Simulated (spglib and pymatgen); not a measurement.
**Nb2TlPS10 structure problem**

Space group Pc (No. 7); a = 7.2584 Å, b = 7.7437 Å, c = 13.1858 Å, α = γ = 90.00°, β = 106.80°

| atom | site | symmetry | x | y | z |
|---|---|---|---|---|---|
| Nb | 2a | 1 | 0.3165 | 0.4441 | 0.1590 |
| Nb | 2a | 1 | 0.3231 | 0.5621 | 0.3702 |
| Tl | 2a | 1 | 0.7380 | 0.0072 | 0.1078 |
| P | 2a | 1 | 0.1722 | 0.1069 | 0.9913 |
| S | 2a | 1 | 0.3632 | 0.1069 | 0.9010 |
| S | 2a | 1 | 0.0675 | 0.6389 | 0.4730 |
| S | 2a | 1 | 0.3846 | 0.6590 | 0.0238 |
| S | 2a | 1 | 0.0551 | 0.3914 | 0.2487 |
| S | 2a | 1 | 0.5755 | 0.3763 | 0.3253 |
| S | 2a | 1 | 0.0687 | 0.6391 | 0.1973 |
| S | 2a | 1 | 0.3158 | 0.1060 | 0.1513 |
| S | 2a | 1 | 0.9739 | 0.0766 | 0.4462 |
| S | 2a | 1 | 0.5701 | 0.4523 | 0.0543 |
| S | 2a | 1 | 0.5761 | 0.6273 | 0.2815 |

List the strongest reflections for neutron radiation (λ = 1.5401 Å).

Simulated powder pattern, neutron, λ = 1.5401 Å (kinematic, ideal powder, no thermal factors, coherent scattering alone; the 30 strongest lines at most, above 1 %, up to 2θ = 90°):

| 2θ (°) | d (Å) | I/Imax (%) | hkl |
|---|---|---|---|
| 11.41 | 7.744 | 23 | (010) |
| 12.73 | 6.949 | 80 | (100) |
| 13.40 | 6.601 | 31 | (011) |
| 17.13 | 5.172 | 100 | (110) |
| 18.11 | 4.892 | 65 | (012) |
| 22.94 | 3.872 | 59 | (020) |
| 24.46 | 3.635 | 32 | (112) |
| 27.94 | 3.190 | 31 | (-2 1 2) |
| 30.09 | 2.966 | 22 | (113) |
| 30.47 | 2.930 | 26 | (-2 1 3) |
| 32.31 | 2.768 | 60 | (-2 0 4) |
| 34.40 | 2.604 | 45 | (104) |
| 35.46 | 2.529 | 26 | (031) |
| 36.30 | 2.472 | 28 | (123) |
| 36.36 | 2.468 | 41 | (114) |
| 36.63 | 2.451 | 22 | (-2 2 3) |
| 36.70 | 2.446 | 23 | (024) |
| 37.11 | 2.420 | 20 | (130) |
| 40.00 | 2.252 | 37 | (-2 2 4) |
| 41.03 | 2.197 | 24 | (-1 0 6) |
| 42.79 | 2.111 | 28 | (-3 1 4) |
| 44.58 | 2.030 | 23 | (016) |
| 44.80 | 2.021 | 33 | (-1 3 4) |
| 45.28 | 2.001 | 24 | (-2 3 3) |
| 51.82 | 1.762 | 21 | (-3 3 2) |
| 52.42 | 1.743 | 24 | (233) |
| 52.82 | 1.731 | 32 | (-3 3 3) |
| 54.04 | 1.695 | 45 | (410) |
| 56.60 | 1.624 | 21 | (-2 0 8) |
| 60.83 | 1.521 | 31 | (-1 3 7) |

The structure is the DFT-relaxed one (GGA, GGA+U or r2SCAN) of Materials Project entry mp-560847. Worked out with spglib and pymatgen to 0.01 Å.
